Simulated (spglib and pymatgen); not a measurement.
YIn₃: cubic, a = 4.6256 Å, b = 4.6256 Å, c = 4.6256 Å, α = 90.00°, β = 90.00°, γ = 90.00°.

Q: Give the spacings of the planes (3 -2 3) and (-1 -1 2) and the angle between them.

A: d(3 -2 3) = 0.986 Å, d(-1 -1 2) = 1.888 Å, angle between normals 64.2°; both lie in the zone [-1 -9 -5].

Q: Give the spacings of the planes (-1 2 2) and (-1 2 3) and the angle between them.

A: d(-1 2 2) = 1.542 Å, d(-1 2 3) = 1.236 Å, angle between normals 11.5°; both lie in the zone [210].

Q: Compute d for (223) and (0 -2 3) and their interplanar angle.

A: d(223) = 1.122 Å, d(0 -2 3) = 1.283 Å, angle between normals 70.3°; both lie in the zone [6 -3 -2].

Structure: Materials Project mp-20131, relaxed with DFT. (spglib and pymatgen; tolerance 0.01 Å.)
